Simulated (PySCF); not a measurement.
Gas-phase reaction: 4 InCH₃ + 4 (CH₃)₂NH = 4 In(CH₃)₂NH₂ + C₂H₂ (acetylene) + C₂H₆

Method: PySCF energies plus ideal-gas RRHO corrections (1 bar). † marks an energy on the PBE0/def2-TZVP geometry and frequencies; other levels use their own. MP2 freezes the core. All species are closed-shell singlets. B3LYP is the form with VWN-RPA correlation. In: scalar-relativistic def2 core potential, no spin-orbit coupling. Methyl groups turn as free rotors in In(CH₃)₂NH₂. InCH₃, In(CH₃)₂NH₂: computed as isolated molecules; such fragments, hydroxides, amides, oligomers or adducts are transient or little studied in the gas. MP2 isn't extrapolated to the basis-set limit; its ΔH°(298 K) is -145.8 kJ in def2-SVP and -241.1 kJ in def2-TZVPP. The harmonic model lacks anharmonicity and excited electronic states, which grow with temperature; levels with a mode under 35 cm⁻¹ are left out. Internal rotation in (CH₃)₂NH, C₂H₆ is treated as a harmonic vibration of one conformer, which makes the entropy rough. Soft modes under 120 cm⁻¹ make the harmonic entropy rough for In(CH₃)₂NH₂.

```csv
level,"ΔE electronic, kJ","ΔH°(298 K), kJ","ΔS°(298 K), J/K","ΔG°(600 K), kJ"
B3LYP/def2-TZVP†,-20,-64,-183,36
BLYP/def2-TZVP†,-14,-58,-183,42
M06-2X/def2-TZVP†,-127,-170,-183,-70
MP2/def2-SVP†,-102,-146,-183,-46
MP2/def2-TZVPP†,-198,-241,-183,-141
PBE/def2-SVP,56,17,-155,100
PBE/def2-TZVP†,-53,-97,-183,3
r2SCAN/def2-TZVP†,-127,-171,-183,-71
ωB97M-V/def2-TZVP†,-134,-178,-183,-78
```
ΔH° is lowest at MP2/def2-TZVPP† and highest at PBE/def2-SVP. No reference value is set beside these.
